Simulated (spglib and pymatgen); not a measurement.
## CdGeO$_{3}$ structure problem

The cell below is in an arbitrary setting: basis, origin, orientation and order of atoms are not standard.

```
CdGeO3
1.0
    1.97412    -6.52444     1.78192
    5.25979     0.93322     0.78873
    0.96717     8.93419     5.49412
Cd Ge O
4 4 12
Direct
  0.99937   0.93571   0.41440
  0.61199   0.62940   0.22071
  0.38221   0.24429   0.60582
  0.76959   0.55060   0.79951
  0.01163   0.75013   0.12493
  0.01163   0.10903   0.71613
  0.36995   0.07097   0.30409
  0.36995   0.42987   0.89529
  0.00395   0.65194   0.29485
  0.29639   0.12110   0.91628
  0.37763   0.52806   0.72537
  0.65787   0.35079   0.11875
  0.37763   0.96510   0.48169
  0.08519   0.72670   0.81068
  0.72371   0.31787   0.65167
  0.29639   0.45330   0.20954
  0.08519   0.05890   0.10394
  0.65787   0.86213   0.36855
  0.00395   0.21490   0.53853
  0.72371   0.82921   0.90147
```

Problem. Find the space group, the conventional cell and the occupied Wyckoff positions.

Solution. Monoclinic, point group 2/m, Pearson symbol mS40; the primitive cell holds 20 atoms. Sites, in one of the equivalent choices of origin:

Space group C2/c (No. 15); a = 10.2266 Å, b = 9.6943 Å, c = 5.3999 Å, α = 90.00°, β = 101.91°, γ = 90.00°

| atom | site | symmetry | x | y | z |
|---|---|---|---|---|---|
| Cd | 4e | 2 | 0.0000 | 0.7106 | 0.2500 |
| Cd | 4e | 2 | 0.0000 | 0.0957 | 0.2500 |
| Ge | 8f | 1 | 0.2044 | 0.4104 | 0.2750 |
| O | 8f | 1 | 0.1249 | 0.2665 | 0.1306 |
| O | 8f | 1 | 0.1466 | 0.5528 | 0.0627 |
| O | 8f | 1 | 0.1218 | 0.0934 | 0.6533 |

Structure: Materials Project mp-2951, relaxed with DFT. By spglib and pymatgen, symprec 0.01 Å.
